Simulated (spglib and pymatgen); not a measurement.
## SnPt$_{3}$ in Pm-3m

Space group Pm-3m (No. 221); a = 4.029 Å, b = 4.029 Å, c = 4.029 Å, α = 90.00°, β = 90.00°, γ = 90.00°

```tsv
atom	site	symmetry	x	y	z
Sn	1a	m-3m	0.0000	0.0000	0.0000
Pt	3c	4/mm.m	0.0000	0.5000	0.5000
```

Generate every atomic position in the conventional cell.

4 atoms, in fractional coordinates:

```tsv
atom	x	y	z
Sn	0.0000	0.0000	0.0000
Pt	0.0000	0.5000	0.5000
Pt	0.5000	0.0000	0.5000
Pt	0.5000	0.5000	0.0000
```

The structure is the DFT-relaxed one (GGA, GGA+U or r2SCAN) of Materials Project entry mp-20971. Worked out with spglib and pymatgen to 0.01 Å.
